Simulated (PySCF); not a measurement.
Gas-phase reaction: SiF4 + 2 ClF → SiCl2F2 + 2 F2

Energies from PySCF, thermal terms from the rigid-rotor harmonic-oscillator model, ideal gas at 1 bar. † marks an energy on the PBE0/def2-TZVP geometry and frequencies; other levels use their own. MP2 and CCSD(T) freeze the core. 6-31G* has spherical d functions here. All species are closed-shell singlets. B3LYP is the form with VWN-RPA correlation. MP2 isn't extrapolated to the basis-set limit; its ΔH°(298 K) is 535.1 kJ in def2-SVP and 601.5 kJ in def2-TZVPP. CCSD(T) isn't extrapolated to the basis-set limit; its ΔH°(298 K) is 506.7 kJ in def2-SVP and 577.2 kJ in def2-TZVPP. The harmonic model lacks anharmonicity and excited electronic states, which grow with temperature; levels with a mode under 35 cm⁻¹ are left out.

```tsv
level	ΔE electronic, kJ	ΔH°(298 K), kJ	ΔS°(298 K), J/K	ΔG°(1000 K), kJ
B3LYP/6-31G*	536	534	8	525
BLYP/def2-TZVP†	566	563	8	554
CCSD(T)/def2-SVP†	509	507	8	497
HF/def2-TZVP†	659	657	8	647
MP2/def2-SVP†	537	535	8	526
LDA/def2-TZVP†	575	573	8	563
```
ΔH° is lowest at CCSD(T)/def2-SVP† and highest at HF/def2-TZVP†. No reference value is set beside these.
